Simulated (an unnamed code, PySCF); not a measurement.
Dissociation curve of SiH, doublet.

Levels of theory: MRCISD+Q = FIC MRCISD+Q on CASSCF(5,5)/aug-cc-pVTZ, frozen core in the unnamed code; ROCCSDT = unnamed code with CCSDT on ROHF/aug-cc-pVTZ, frozen core; UKS-B3LYP/6-31G* = unrestricted B3LYP/6-31G*, spherical d in PySCF.

Total energies in hartree (comparable only within one method and basis):

| R / Å | MRCISD+Q | ROCCSDT | UKS-B3LYP/6-31G* |
|---|---|---|---|
| 1.13 | -289.46525 | -289.46525 | -289.89846 |
| 1.23 | -289.50965 | -289.50967 | -289.94467 |
| 1.29 | -289.52629 | -289.52632 | -289.96213 |
| 1.38 | -289.54133 | -289.54139 | -289.97814 |
| 1.44 | -289.54645 | -289.54652 | -289.98375 |
| 1.47 | -289.54787 | -289.54795 | -289.98539 |
| 1.53 | -289.54891 | -289.54899 | -289.98678 |
| 1.59 | -289.54800 | -289.54809 | -289.98615 |
| 1.60 | -289.54769 | -289.54779 | -289.98589 |
| 1.71 | -289.54214 | -289.54225 | -289.98069 |
| 1.79 | -289.53630 | -289.53642 | -289.97500 |
| 1.90 | -289.52690 | -289.52702 | -289.96564 |
| 2.11 | -289.50747 | -289.50755 | -289.94570 |
| 2.32 | -289.48897 | -289.48896 | -289.92573 |
| 2.49 | -289.47586 | -289.47575 | -289.91108 |
| 2.74 | -289.46041 | -289.46014 | -289.89507 |
| 3.01 | -289.44895 | -289.44849 | -289.88448 |
| 3.39 | -289.44030 | — | -289.87654 |
| 3.78 | -289.43673 | — | -289.87282 |
| 4.10 | -289.43553 | — | -289.87142 |
| 4.55 | -289.43484 | — | -289.87057 |
| 5.31 | -289.43453 | — | -289.87014 |
| 6.17 | -289.43376 | — | -289.87007 |

Dashes: no converged value, or the column stops at the first point that the program doubted or that broke a chosen test of continuity, which isn't proof of a fault.

The T1 diagnostic of CCSD on the restricted reference of ROCCSDT exceeds 0.045 at 2.49 to 3.01 Å. The unrestricted determinant behind UKS-B3LYP/6-31G* is spin-contaminated at 2.49 to 6.17 Å (<S²> up to 1.8, against 0.75 for a pure doublet).
